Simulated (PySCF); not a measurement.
Gas-phase reaction: 2 GeF4 + 3 H2 = 2 GeH3 + 4 F2

Computed with PySCF and rigid-rotor harmonic-oscillator thermochemistry at 1 bar. † marks an energy on the PBE0/def2-TZVP geometry and frequencies; other levels use their own. MP2 and CCSD(T) freeze the core. Open shells (unrestricted): GeH3 (multiplicity 2); the rest are closed-shell singlets. Ge: all electrons, no relativistic terms. GeH3: computed as isolated molecules; such fragments, hydroxides, amides, oligomers or adducts are transient or little studied in the gas. MP2 isn't extrapolated to the basis-set limit; its ΔH°(298 K) is 2896.5 kJ in def2-SVP and 2995.2 kJ in def2-TZVPP. CCSD(T) isn't extrapolated to the basis-set limit; its ΔH°(298 K) is 2733.7 kJ in def2-SVP and 2839.8 kJ in def2-TZVPP. The harmonic model lacks anharmonicity and excited electronic states, which grow with temperature; levels with a mode under 35 cm⁻¹ are left out.

ΔH° and ΔS° at 298 K: CCSD(T)/def2-TZVPP† 2840 kJ, 270 J/K; MP2/def2-SVP† 2897 kJ, 270 J/K; MP2/def2-TZVPP† 2995 kJ, 270 J/K; PBE/def2-SVP 2600 kJ, 265 J/K; PBE0/def2-QZVP† 2782 kJ, 270 J/K.

### Question
With the heat capacities included, give log10 K (1 bar) at 500, 600, 800, 1600, 2000 K from CCSD(T)/def2-TZVPP†, MP2/def2-SVP†, MP2/def2-TZVPP†, PBE/def2-SVP, PBE0/def2-QZVP†.

### Answer
```
T (K)  CCSD(T)/def2-TZVPP†  MP2/def2-SVP†  MP2/def2-TZVPP†  PBE/def2-SVP  PBE0/def2-QZVP†
-----  -------------------  -------------  ---------------  ------------  ---------------
500                 -282.9         -288.8           -299.1        -258.0           -276.8
600                 -233.6         -238.6           -247.1        -213.0           -228.6
800                 -172.2         -175.9           -182.3        -156.7           -168.4
1600                 -80.3          -82.2            -85.4         -72.6            -78.4
2000                 -62.0          -63.5            -66.0         -55.9            -60.5
```
